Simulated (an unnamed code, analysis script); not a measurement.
# AlCo: E(M) from dE/dM

For AlCo, rebuild E(M) from the holding fields alone, and find where a free run should settle.

Calculated with the unnamed code; PBE, PAW set soft_1.

## (1) The structure

Symmetry: Pm-3m, No. 221, cubic system. The conventional cell has a = 2.819 Å, b = 2.819 Å, c = 2.819 Å, α = 90.00°, β = 90.00°, γ = 90.00°. Nearest to Al lie 8 Co at 2.44 Å. Nearest to Co lie 8 Al at 2.44 Å. Farther neighbours are not listed.

Coordinates:

```cif
data_structure
_symmetry_space_group_name_H-M 'Pm-3m'
_symmetry_Int_Tables_number 221
_cell_length_a 2.8194
_cell_length_b 2.8194
_cell_length_c 2.8194
_cell_angle_alpha 90.000
_cell_angle_beta 90.000
_cell_angle_gamma 90.000
_cell_volume 22.41
loop_
_atom_site_label
_atom_site_type_symbol
_atom_site_symmetry_multiplicity
_atom_site_Wyckoff_symbol
_atom_site_fract_x
_atom_site_fract_y
_atom_site_fract_z
_atom_site_occupancy
Al1 Al 1 a 0.00000 0.00000 0.00000 1
Co1 Co 1 b 0.50000 0.50000 0.50000 1
```

The cell comes from the Materials Project, a database of computed structures, and the real compound, where it exists, may take another one.

## (2) One of the runs

Input file input.yaml:

```yaml
crystal:
  lattice:
    - [2.81940321, 0.0, 0.0]
    - [0.0, 2.81940321, 0.0]
    - [0.0, 0.0, 2.81940321]
  atoms:
    - { symbol: Al, position: [0.0, 0.0, 0.0] }
    - { symbol: Co, position: [0.5, 0.5, 0.5], spin: 0.167 }
magnetization:
  spin_polarized: true
  initial_magnetization: 0.167
  spin_locking: { lock_magnetization: hard }
kpoints:
  mp_grid: { grid: [14, 14, 14] }
hamiltonian:
  xc: pbe
  pseudopotentials: { kind: paw, paw: { folder: soft_1 } }
scf:
  occupations: { method: fermi_dirac, width: 0.05 }
  max_iter: 120
  convergence: { dr2_threshold: 1.0e-08 }
  lower_state_search: "off"
basis:
  ecutwfc: 420.0
```

Launch:

```bash
dft run input.yaml --threads 1 --pin off --max-ram 2560MiB --backend cpu --events-out ev --progress --plain --runs-dir out
```

Numbers of over 12 decimals in the logs are rounded to 6 here.

The log of the run:

```text
Engine: dft, aarch64-unknown-linux-gnu
Pseudopotentials: kind: paw
Pseudopotential: Al, paw, valence charge 3, recommended cutoff 420 eV (normal), soft_1/Al.paw
Pseudopotential: Co, paw, valence charge 17, recommended cutoff 420 eV (normal), soft_1/Co.paw
Functional definition: PBE
  parameter kappa = 0.804
  parameter beta = 0.066725
  exchange = pbe_x(kappa = kappa, mu = beta*pi^2/3)
[...]
E_nonlocal   = 448.771838
  E_hartree    = 1562.885811
  E_xc         = -132.513946
  E_vxc        = -151.314977  (∫ρ·V_xc dr)
  E_paw        = -2046.491565  (= ΣΔE_a)
  E_vpaw       = -568.266148  (= ΣTr[D̂ρ^β])
  E_aug_tail   = 0.000006  (compensation charges beyond the density's cutoff)
  E_ewald      = -2368.048262
  E_smearing   = -0.008829  (= −TS)
  E_closure    = 0.000000  (closes the sum)
  Σ components = -5664.822851   (vs F -5664.822851, Δ=0.00e0)
[key lines of the parts left out:]
SCF converged after 10 iterations
Magnetization: 0.1670 μB (10.0835 up, 9.9165 down)
Free energy (F): -5664.822851 eV
Fermi energy:    14.935110 (↑ 15.073333, ↓ 14.796886) eV
```

Wall time 5 s (1 thread of Arm Neoverse V1, shared host); peak memory 0.29 GiB.

## (3) The table

The runs differ in the fixed total moment M alone. Energies count from a run without spin. The field is B = (E_F↑ − E_F↓)/2μB.

| M (μB a cell) | E (meV a cell) | B (T) |
| --- | --- | --- |
| 0.167 | 10.38 | 2388 |
| 0.333 | 41.57 | 4197 |
| 0.5 | 90.45 | 5541 |
| 0.667 | ? | 6375 |
| 0.833 | 214.64 | 7494 |
| 1 | 291.35 | 8413 |
| 1.167 | 381.41 | 10610 |
| 1.333 | 496.04 | 13001 |
| 1.5 | 631.52 | 15223 |

Wanted: E at M = 0.667 μB.

## (4) The relation

Moving δN electrons from the down to the up channel costs (E_F↑ − E_F↓) δN and raises M by 2 μB δN, so dE/dM = (E_F↑ − E_F↓)/2μB = B, and one tesla is 0.05788 meV per μB. Between neighbours the trapezoid rule gives ΔE ≈ ½ (B₁ + B₂) ΔM × 0.05788:

| from M | to M | ΔE by the rule (meV) | ΔE of the runs (meV) |
| --- | --- | --- | --- |
| 0.167 | 0.333 | 31.64 | 31.20 |
| 0.333 | 0.5 | 47.07 | 48.88 |
| 0.5 | 0.667 | 57.60 | ? |
| 0.667 | 0.833 | 66.64 | ? |
| 0.833 | 1 | 76.89 | 76.70 |
| 1 | 1.167 | 91.95 | 90.06 |
| 1.167 | 1.333 | 113.44 | 114.63 |
| 1.333 | 1.5 | 136.42 | 135.48 |

So E(0.667) ≈ 90.45 + ½ × (5541 + 6375) × 0.167 × 0.05788 = 148.0 meV.

## (5) Outcome

```
predicted energy : 148 meV
computed energy  : 148 meV
```

What this shows: The rule predicts 148.0 meV, and the run gave 147.6 meV; the trapezoid rule takes B as linear between the points. The field is positive throughout, so E rises with M over the whole range and no moment in it is held without a field. Only parallel starts were used; spin–orbit coupling and spin fluctuations are left out. Energies are free energies at a smearing of 0.05 eV, and with partly filled levels differences shift, at times strongly, as the smearing goes to zero. In doubt: the program's search for lower states was switched off, so a lower magnetic state than those reached may exist.

[Logs and program files are shortened in this print: banners, set-up blocks, solver, clock and traceback lines can be left out without a mark of their own.]

[Logs are printed without paths, hosts, clocks, repeated set-up lines and the standing remarks that a program may print on its own settings, such as how far it seeks lower states.]

[Hosts, paths, dates, database ids (printed as entryN), source tags and the programs' standing remarks are cut or masked in the printed files.]
